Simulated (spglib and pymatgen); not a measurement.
Space group P6₃/mmc (No. 194); a = b = 4.8655 Å, c = 7.6201 Å, α = β = 90.00°, γ = 120.00°

| atom | site | symmetry | x | y | z |
|---|---|---|---|---|---|
| Nb | 4f | 3m. | 0.3333 | 0.6667 | 0.0614 |
| Co | 6h | mm2 | 0.3435 | 0.1717 | 0.2500 |
| Ge | 2a | -3m. | 0.0000 | 0.0000 | 0.0000 |

**Question.** How many optical modes are there at Γ, of which symmetry, and which show in IR and Raman spectra?

**Answer.** Point group 6/mmm, 12 atoms in the primitive cell, 36 modes. Γ = 2A1g + A2g + 2B1g + 2E1g + 3E2g + 3A2u + B1u + 3B2u + 4E1u + 3E2u. Acoustic: A2u + E1u. IR active: 2A2u + 3E1u. Raman active: 2A1g + 2E1g + 3E2g. Silent: A2g + 2B1g + B1u + 3B2u + 3E2u. (Labels as in phonopy's character tables, standard setting.)

The structure is the DFT-relaxed one (GGA, GGA+U or r2SCAN) of Materials Project entry mp-1220720. Worked out with spglib and pymatgen to 0.01 Å.
